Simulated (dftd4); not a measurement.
HCl$_{2}$Ge, charge +1, singlet, geometry from GFN2-xTB (a state made from the parent by changing its charge); D4 for tpssh run with dftd4 4.2.0.

Here is a job for dftd4.
```
$ dftd4 mol.xyz --func tpssh --charge 1 --json dftd4.json --noedisp

# file mol.xyz
4

Cl    -0.52926853    -1.75353596     0.00950128
Ge     0.51023595     0.00349385     0.01673165
Cl    -0.55166456     1.74622465    -0.03833428
H      2.04831220     0.01248926    -0.04525172
```

What the program printed (banner, timings and long lists left out):

```
                    ____  _____ _____     ____  _  _
      -------------|  _ \|  ___|_   _|---|  _ \| || |------------
     |             | | | | |_    | | ___ | | | | || |_           |
     |             | |_| |  _|   | ||___|| |_| |__   _|          |
     |             |____/|_|     |_|     |____/   |_|            |
     |             ===================================           |
     |            E. Caldeweyher, S. Ehlert & S. Grimme          |
     |          Mulliken Center for Theoretical Chemistry        |
     |                    University of Bonn                     |
      -----------------------------------------------------------

Rational (Becke-Johnson) damping: tpssh-D4-ATM
---------------------
  s6         1.0000
  s8         1.8590
  s9         1.0000
  a1         0.4429
  a2         4.6023
 alp        16.0000
--------------------

Dispersion energy:      -4.2519447048621E-03 Eh

[Info] JSON dump of results written to 'dftd4.json'
```
